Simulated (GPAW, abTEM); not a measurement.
## AlN monolayer, Mg on a Al site: the scripts behind a bonding study

Short scripts, each with its output. The sheet lies in the middle of a cell with vacuum above and below.

## Step 1: Relax the structure

```text
cell
1.0
     9.390000000    0.000000000    0.000000000
     0.000000000   10.842638055    0.000000000
     0.000000000    0.000000000   10.000000000
Al N Mg
11 12 1
Direct
0.003459735 0.998871573 0.498943656
0.170382986 0.248595901 0.500638078
0.999313275 0.499291585 0.502267539
0.166756579 0.751075043 0.497798762
0.335252089 0.998738816 0.499754220
0.498526814 0.249268161 0.498625655
0.330953546 0.500432396 0.503319604
0.498408609 0.753121850 0.500101616
0.666922596 0.001138474 0.500600341
0.832888404 0.251082067 0.501677967
0.835743620 0.752803408 0.504371151
0.164381323 0.084929638 0.495396923
0.999468860 0.336030293 0.495879719
0.164323980 0.583015278 0.498244283
0.002438176 0.834996380 0.501004989
0.498006881 0.082839195 0.501060711
0.331533108 0.332095173 0.499974671
0.501580499 0.582979479 0.498224742
0.331976580 0.833685490 0.504200510
0.832583067 0.081225879 0.499301315
0.668649845 0.333860119 0.501770282
0.832698418 0.584234439 0.499848857
0.663692234 0.830669565 0.498991068
0.665059855 0.502311002 0.501025860
```

```python
from ase.constraints import FixSymmetry
from ase.filters import FrechetCellFilter
from ase.io import read, write
from ase.optimize import BFGS
from ase.parallel import parprint
from gpaw import GPAW, PW, FermiDirac

atoms = read("start.vasp")
atoms.set_initial_magnetic_moments([0.1, 0.1, 0.1, 0.1, 0.1, 0.1, 0.1, 0.1, 0.1, 0.1, 0.1, 0.1, 0.1, 0.1, 0.1, 0.1, 0.1, 0.1, 0.1, 0.1, 0.1, 0.1, 0.1, 0.1])
atoms.calc = GPAW(mode=PW(400), xc="PBE", kpts={"size": (1, 1, 1), "gamma": True},
                 occupations=FermiDirac(0.05), maxiter=160, symmetry={"tolerance": 1e-5}, txt="relax.txt")
BFGS(atoms, maxstep=0.15).run(fmax=0.05, steps=35)
parprint("cell  %.4f %.4f %.4f  %.2f %.2f %.2f" % tuple(atoms.cell.cellpar()))
parprint("volume %.3f A^3, largest force %.3f eV/A, largest stress %.2f GPa" % (atoms.get_volume(), abs(atoms.get_forces()).max(), 160.218 * abs(atoms.get_stress()[[0, 1, 5]]).max()))
atoms.set_constraint()
write("relaxed.vasp", atoms, direct=True)
```

```console
$ OMP_NUM_THREADS=1 mpirun -n 4 gpaw python run.py > gpaw.log
```

```text
      Step        Energy          fmax
BFGS:    0     -136.332110        4.851638
BFGS:    1     -137.030738        1.854524
BFGS:    2     -137.202765        0.581351
BFGS:    3     -137.239012        0.448948
BFGS:    4     -137.266389        0.197024
BFGS:    5     -137.273148        0.165472
BFGS:    6     -137.279555        0.168627
BFGS:    7     -137.282302        0.131886
BFGS:    8     -137.284010        0.083383
BFGS:    9     -137.285195        0.084095
BFGS:   10     -137.286122        0.074213
BFGS:   11     -137.286817        0.053213
BFGS:   12     -137.287239        0.036843
cell  9.3900 10.8426 10.0000  90.00 90.00 90.00
volume 1018.124 A^3, largest force 0.031 eV/A, largest stress 7.77 GPa
```

Time: 3.8 min on 4 cores of Arm Neoverse V1 (shared host), peak memory 1.4 GiB.

## Step 2: Build the all-electron density and subtract free atoms

```text
cell
1.0
     9.390000000    0.000000000    0.000000000
     0.000000000   10.842638055    0.000000000
     0.000000000    0.000000000   10.000000000
Al N Mg
11 12 1
Direct
0.002800705 0.000655013 0.499109666
0.166566895 0.251748524 0.498687605
0.000598210 0.499994057 0.499920580
0.166473187 0.748533197 0.500813276
0.330442163 0.000654634 0.499760778
0.498239975 0.246895901 0.500821859
0.331940728 0.500025665 0.499945474
0.497346698 0.754129433 0.500632271
0.666580758 0.001444446 0.500287450
0.834829434 0.246840314 0.500045634
0.835578479 0.754115286 0.500797691
0.166653514 0.085908115 0.497872761
0.999390312 0.333086973 0.499431878
0.166279443 0.582008904 0.499807715
0.002776427 0.835404680 0.500386881
0.497666547 0.080435918 0.500045215
0.333647271 0.333177385 0.500483471
0.489185338 0.590505362 0.499717516
0.330153219 0.835452269 0.501034458
0.835493090 0.080422828 0.499936133
0.666576196 0.321238985 0.500925950
0.843364076 0.590506792 0.501431971
0.666496100 0.834717049 0.500582851
0.666298106 0.500062789 0.500408332
```

```python
import numpy as np
from ase.io import read
from ase.units import Bohr
from gpaw import GPAW, PW, FermiDirac
from gpaw.calculator import GPAW as OldGPAW
from gpaw.mpi import serial_comm, world
from scipy.special import erfc
from scipy.spatial import cKDTree

atoms = read("cell.vasp")
atoms.set_initial_magnetic_moments([0.1, 0.1, 0.1, 0.1, 0.1, 0.1, 0.1, 0.1, 0.1, 0.1, 0.1, 0.1, 0.1, 0.1, 0.1, 0.1, 0.1, 0.1, 0.1, 0.1, 0.1, 0.1, 0.1, 0.1])
atoms.calc = GPAW(mode=PW(500), xc="PBE", kpts={"size": (2, 1, 1), "gamma": True},
                 occupations=FermiDirac(0.05), maxiter=160, symmetry={"tolerance": 1e-5}, txt="scf.txt")
atoms.get_potential_energy()
rho = atoms.calc.get_all_electron_density(gridrefinement=2)
moments = atoms.get_magnetic_moments() if atoms.calc.get_number_of_spins() == 2 else np.zeros(len(atoms))
total = atoms.get_magnetic_moment() if moments.any() else 0.0
if world.rank == 0:
    free = OldGPAW(mode=PW(500), xc="PBE", txt=None, communicator=serial_comm)
    neutral = atoms.copy()
    neutral.set_initial_magnetic_moments(None)
    free.initialize(neutral)
    free.set_positions(neutral)
    drho = rho - free.get_all_electron_density(gridrefinement=2)
    # GPAW starts from confined atoms: exchange their smooth part for that of the datasets' free atoms
    h = np.stack(np.meshgrid(*[np.fft.fftfreq(n, 1 / n) for n in drho.shape], indexing="ij"), -1)
    gabs = np.linalg.norm(h @ atoms.cell.reciprocal(), axis=-1)
    tails = np.fft.fftn(free.get_pseudo_density(gridrefinement=2))
    g, form, v0 = np.linspace(0, gabs.max(), 1500), {}, 0
    for e in set(atoms.symbols):
        idx = atoms.symbols.search(e)
        d = free.setups[idx[0]].data
        r, w = d.rgd.r_g * Bohr, d.rgd.r_g**2 * d.rgd.dr_g
        j0 = np.sinc(2 * g[:, None] * r)
        smooth = sum(f * p**2 for f, p in zip(d.f_j, d.phit_jg)) + np.sqrt(4 * np.pi) * d.nct_g
        full = sum(f * p**2 for f, p in zip(d.f_j, d.phi_jg)) + np.sqrt(4 * np.pi) * d.nc_g
        phase = sum(np.exp(-2j * np.pi * h @ s) for s in atoms.get_scaled_positions()[idx])
        tails -= np.interp(gabs, g, j0 @ (smooth * w)) * phase * drho.size / atoms.get_volume()
        form[e] = j0 @ (full * w)
        v0 += 2 * np.pi / 3 * 14.3996 * (full * w * r**2).sum() * len(idx)  # V A^3
    tails *= 0.5 * erfc((gabs - 1.8) / 0.25)  # the tails differ at long wavelengths alone
    drho += np.fft.ifftn(tails).real  # crystal minus superposed spherical free atoms
    np.save("drho.npy", drho)
    dv = atoms.get_volume() / drho.size
    print("grid", drho.shape, " electrons %.3f" % (rho.sum() * dv), " moved by bonding %.3f e" % (abs(drho).sum() * dv / 2))
    pts = np.indices(drho.shape).reshape(3, -1).T / drho.shape @ atoms.cell
    shifts = (np.indices((3, 3, 3)).reshape(3, -1).T - 1) @ atoms.cell
    images = (atoms.positions[None] + shifts[:, None]).reshape(-1, 3)
    dist, idx = cKDTree(images).query(pts, k=4)
    out = drho.ravel()[dist[:, 0] > 0.5]
    print("deformation density beyond 0.5 A of the nuclei: max %.3f, min %.3f e/A^3" % (out.max(), out.min()))
    tie = dist < dist[:, :1] + 1e-4
    q = -np.bincount((idx % len(atoms))[tie], (drho.ravel()[:, None] / tie.sum(1, keepdims=True) * tie)[tie], len(atoms)) * dv
    print("atom        x       y       z   Voronoi charge  moment")
    for a, s, c, m in zip(atoms, atoms.get_scaled_positions(), q, moments):
        print("%-2s%-3d %7.4f %7.4f %7.4f %10.3f %10.2f" % (a.symbol, a.index + 1, *s, c, m))
    np.savez("free.npz", g=g, **form)
    print("mean inner potential of superposed free atoms %.3f V" % (v0 / atoms.get_volume()))
    print("total magnetic moment %.3f muB" % total)
```

```console
$ OMP_NUM_THREADS=1 mpirun -n 4 gpaw python run.py > gpaw.log
```

```text
grid (98, 112, 108)  electrons 239.000  moved by bonding 8.865 e
deformation density beyond 0.5 A of the nuclei: max 0.396, min -0.123 e/A^3
atom        x       y       z   Voronoi charge  moment
Al1    0.0028  0.0007  0.4991      0.529      -0.00
Al2    0.1666  0.2517  0.4987      0.531      -0.00
Al3    0.0006  0.5000  0.4999      0.516      -0.00
Al4    0.1665  0.7485  0.5008      0.549       0.00
Al5    0.3304  0.0007  0.4998      0.530      -0.00
Al6    0.4982  0.2469  0.5008      0.517      -0.00
Al7    0.3319  0.5000  0.4999      0.515      -0.00
Al8    0.4973  0.7541  0.5006      0.526      -0.00
Al9    0.6666  0.0014  0.5003      0.541      -0.00
Al10   0.8348  0.2468  0.5000      0.519      -0.00
Al11   0.8356  0.7541  0.5008      0.527      -0.00
N 12   0.1667  0.0859  0.4979     -0.530       0.00
N 13   0.9994  0.3331  0.4994     -0.529       0.01
N 14   0.1663  0.5820  0.4998     -0.521       0.02
N 15   0.0028  0.8354  0.5004     -0.522       0.01
N 16   0.4977  0.0804  0.5000     -0.520       0.02
N 17   0.3336  0.3332  0.5005     -0.529       0.01
N 18   0.4892  0.5905  0.4997     -0.530       0.07
N 19   0.3302  0.8355  0.5010     -0.521       0.01
N 20   0.8355  0.0804  0.4999     -0.519       0.02
N 21   0.6666  0.3212  0.5009     -0.530       0.06
N 22   0.8434  0.5905  0.5014     -0.529       0.07
N 23   0.6665  0.8347  0.5006     -0.516       0.02
Mg24   0.6663  0.5001  0.5004      0.495      -0.00
mean inner potential of superposed free atoms 4.572 V
total magnetic moment 0.983 muB
```

Time: 2.4 min.

## Step 3: Image through focus

```python
import abtem
import numpy as np
from ase.build import make_supercell
from ase.io import read

abtem.config.set({"dask.lazy": False, "fft": "fftw", "diagnostics.progress_bar": False})
M = [[1, 0, 0], [0, 1, 0], [0, 0, 1]]  # rows: x, y and beam direction in the primitive cell's axes
unit = make_supercell(read("cell.vasp"), M)
unit.set_cell(list(unit.cell.lengths()) + [90, 90, 90], scale_atoms=True)
unit.positions[:, 2] += 0.5035  # keeps atomic planes off the slice boundaries
unit.wrap()
slab = unit * (1, 1, 1)
print(slab.get_chemical_formula(), "| box %.2f x %.2f x %.2f A" % tuple(slab.cell.lengths()))

# change of the potential by bonding, from the DFT deformation density (Poisson's equation term by term)
drho = np.load("drho.npy")
prim = read("cell.vasp")
h = np.stack(np.meshgrid(*[np.fft.fftfreq(n, 1 / n) for n in drho.shape], indexing="ij"), -1).reshape(-1, 3).astype(int)
g2 = ((h @ prim.cell.reciprocal()) ** 2).sum(1)
keep = (g2 > 0) & (g2 < 2.5**2)
shape = (118, 136, 60)
vg = np.zeros(shape, complex)
hm = h[keep] @ np.array(M).T
move = np.exp(-2j * np.pi * hm[:, 2] * (0.5035 / unit.cell[2, 2] - 0.5 / shape[2]))  # the same shift, sampled at mid-points
vg[tuple(hm.T % np.array(shape)[:, None])] = -14.3996 / np.pi * (np.fft.fftn(drho).ravel() / drho.size)[keep] / g2[keep] * move
dV = np.fft.ifftn(vg).real * vg.size
dV -= dV[:, :, 0].mean()  # zero in the vacuum
dV = dV.reshape(118, 136, 10, 6).mean(3) * unit.cell[2, 2] / 10  # V A, projected in each slice
dV = np.tile(dV.transpose(2, 0, 1), (1, 1, 1))


def build(atoms):
    p = abtem.Potential(atoms, gpts=(118, 136), slice_thickness=[slab.cell[2, 2] / 10] * 10,
                        parametrization="lobato", projection="finite", exit_planes=5).build()
    p.array[:] += BONDING * dV
    return p


def potentials():
    yield build(slab)  # atoms at rest


for label, BONDING in (("IAM", 0.0), ("DFT", 1.0)):
    print("=====", label)
    potential = build(slab)
    print("grid", potential.gpts, "slices", potential.num_slices)
    thickness = potential.exit_thicknesses
    columns = [  # name, x, y (A)
        ("Mg", 6.257, 5.422),
        ("N_1st", 7.919, 6.403),
        ("Al_2nd", 0.006, 5.421),
        ("N_3rd", 3.133, 3.613),
        ("Al_far", 0.026, 0.007),
        ("N_far", 1.565, 0.931),
        ("void", 0.000, 7.319),
    ]
    waves = [abtem.PlaneWave(energy=60000).multislice(p) for p in potentials()]
    stack = []
    for defocus in [-200, -130, -40.0, 130, 200]:
        ctf = abtem.CTF(energy=60000, Cs=-80000, defocus=defocus, focal_spread=20, semiangle_cutoff=35)
        ims = [w.apply_ctf(ctf).intensity() for w in waves]
        im = sum(ims[1:], ims[0]) / len(ims)
        a = im.array.reshape(len(thickness), 1, -1, 1, im.array.shape[-1] // 1).mean(axis=(1, 3))
        a = a / im.array[0].mean()
        stack.append(a)
        print("defocus %.0f A: intensity at the columns, vacuum = 1" % defocus)
        print("  t (A)     min     max" + "".join("%10s" % c[0][:9] for c in columns))
        for t, b in list(zip(thickness, a))[1:]:
            at = [b[round(x / im.sampling[0]) % b.shape[0], round(y / im.sampling[1]) % b.shape[1]] for _, x, y in columns]
            print("%7.1f %7.3f %7.3f" % (t, b.min(), b.max()) + "".join("%10.3f" % v for v in at))
    print("Scherzer defocus %.0f A, point resolution %.2f A" % (ctf.scherzer_defocus, ctf.point_resolution))
    np.save(label + "_hrtem.npy", np.array(stack))
```

```console
$ python run.py
```

```text
Al11MgN12 | box 9.39 x 10.84 x 10.00 A
===== IAM
grid (118, 136) slices 10
defocus -200 A: intensity at the columns, vacuum = 1
  t (A)     min     max        Mg     N_1st    Al_2nd     N_3rd    Al_far     N_far      void
    5.0   0.985   1.007     0.986     0.999     0.987     0.998     0.986     0.999     1.006
   10.0   0.826   1.078     0.835     0.919     0.849     0.900     0.835     0.897     1.022
defocus -130 A: intensity at the columns, vacuum = 1
  t (A)     min     max        Mg     N_1st    Al_2nd     N_3rd    Al_far     N_far      void
    5.0   0.989   1.008     1.006     0.997     1.008     0.996     1.008     0.996     0.990
   10.0   0.862   1.056     1.013     0.969     1.040     0.971     1.041     0.974     0.885
defocus -40 A: intensity at the columns, vacuum = 1
  t (A)     min     max        Mg     N_1st    Al_2nd     N_3rd    Al_far     N_far      void
    5.0   0.993   1.009     1.007     1.000     1.009     0.999     1.009     0.999     0.994
   10.0   0.939   1.107     1.102     1.052     1.106     1.046     1.104     1.044     0.946
defocus 130 A: intensity at the columns, vacuum = 1
  t (A)     min     max        Mg     N_1st    Al_2nd     N_3rd    Al_far     N_far      void
    5.0   0.997   1.007     1.002     1.003     1.000     1.004     1.001     1.004     1.006
   10.0   0.945   1.134     1.082     1.057     1.053     1.073     1.070     1.076     1.117
defocus 200 A: intensity at the columns, vacuum = 1
  t (A)     min     max        Mg     N_1st    Al_2nd     N_3rd    Al_far     N_far      void
    5.0   0.984   1.013     1.013     0.995     1.011     0.994     1.010     0.993     0.985
   10.0   0.774   1.109     1.033     0.931     1.018     0.925     1.005     0.914     0.793
Scherzer defocus -76 A, point resolution 1.11 A
===== DFT
grid (118, 136) slices 10
defocus -200 A: intensity at the columns, vacuum = 1
  t (A)     min     max        Mg     N_1st    Al_2nd     N_3rd    Al_far     N_far      void
    5.0   0.982   1.007     0.983     1.004     0.983     1.004     0.982     1.004     1.004
   10.0   0.817   1.078     0.830     0.933     0.837     0.918     0.823     0.915     1.011
defocus -130 A: intensity at the columns, vacuum = 1
  t (A)     min     max        Mg     N_1st    Al_2nd     N_3rd    Al_far     N_far      void
    5.0   0.990   1.011     1.010     0.992     1.011     0.991     1.011     0.991     0.990
   10.0   0.867   1.062     1.025     0.953     1.049     0.957     1.051     0.960     0.886
defocus -40 A: intensity at the columns, vacuum = 1
  t (A)     min     max        Mg     N_1st    Al_2nd     N_3rd    Al_far     N_far      void
    5.0   0.994   1.013     1.010     0.996     1.012     0.995     1.013     0.995     0.995
   10.0   0.942   1.118     1.113     1.036     1.117     1.028     1.116     1.026     0.952
defocus 130 A: intensity at the columns, vacuum = 1
  t (A)     min     max        Mg     N_1st    Al_2nd     N_3rd    Al_far     N_far      void
    5.0   0.996   1.007     1.001     1.006     1.000     1.006     1.001     1.006     1.007
   10.0   0.945   1.130     1.076     1.065     1.054     1.079     1.070     1.081     1.117
defocus 200 A: intensity at the columns, vacuum = 1
  t (A)     min     max        Mg     N_1st    Al_2nd     N_3rd    Al_far     N_far      void
    5.0   0.985   1.016     1.016     0.988     1.016     0.986     1.016     0.986     0.987
   10.0   0.782   1.109     1.044     0.908     1.035     0.899     1.021     0.888     0.802
Scherzer defocus -76 A, point resolution 1.11 A
```

Time: 6.5 s on 1 core of Arm Neoverse V1 (shared host), peak memory 0.38 GiB.

[Outputs are excerpts: Python notices, other lines and further rows are left out; steps that failed or that the build refused (PBEsol, TPSS) are not shown.]

[Logs are printed without paths, hosts, clocks, repeated set-up lines and the standing remarks that a program may print on its own settings, such as how far it seeks lower states.]
